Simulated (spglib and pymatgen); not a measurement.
LuZnPd in P-62m

Space group P-62m (No. 189); a = b = 7.1063 Å, c = 3.8069 Å, α = β = 90.00°, γ = 120.00°

```csv
atom,site,symmetry,x,y,z
Lu,3f,m2m,0.0000,0.4031,0.0000
Zn,3g,m2m,0.2534,0.2534,0.5000
Pd,1a,-62m,0.0000,0.0000,0.0000
Pd,2d,-6..,0.3333,0.6667,0.5000
```

Task: Generate every atomic position in the conventional cell.

Result: 9 atoms, in fractional coordinates:

| atom | x | y | z |
|---|---|---|---|
| Lu | 0.0000 | 0.4031 | 0.0000 |
| Lu | 0.4031 | 0.0000 | 0.0000 |
| Lu | 0.5969 | 0.5969 | 0.0000 |
| Zn | 0.0000 | 0.7466 | 0.5000 |
| Zn | 0.2534 | 0.2534 | 0.5000 |
| Zn | 0.7466 | 0.0000 | 0.5000 |
| Pd | 0.0000 | 0.0000 | 0.0000 |
| Pd | 0.3333 | 0.6667 | 0.5000 |
| Pd | 0.6667 | 0.3333 | 0.5000 |

The structure is the DFT-relaxed one (GGA, GGA+U or r2SCAN) of Materials Project entry mp-1087473. Worked out with spglib and pymatgen to 0.01 Å.
